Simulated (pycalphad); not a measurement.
## Effect of Nb content in Ti-Nb

Source of the numbers: pycalphad with the COST 507 light-alloy database (1999); pressure 1 atm. These are 1990s assessments: newer ones move some temperatures and phases. Amounts are mole fractions of atoms. Kinetics are ignored, which matters at the lower temperatures.

| alloy | liquidus (K) | first solid | solidus (K) | phases at 750 K |
|---|---|---|---|---|
| Ti-0.35Nb (at.%) | 1941 | bcc | 1941 | hcp 1.00 |
| Ti-0.7Nb (at.%) | 1942 | bcc | 1942 | hcp 1.00 |
| Ti-1.06Nb (at.%) | 1942 | bcc | 1942 | hcp 1.00 |
| Ti-1.41Nb (at.%) | 1943 | bcc | 1943 | hcp 1.00, bcc under 0.01 |
| Ti-2.82Nb (at.%) | 1946 | bcc | 1946 | hcp 0.98, bcc 0.02 |
| Ti-4.23Nb (at.%) | 1951 | bcc | 1949 | hcp 0.96, bcc 0.04 |
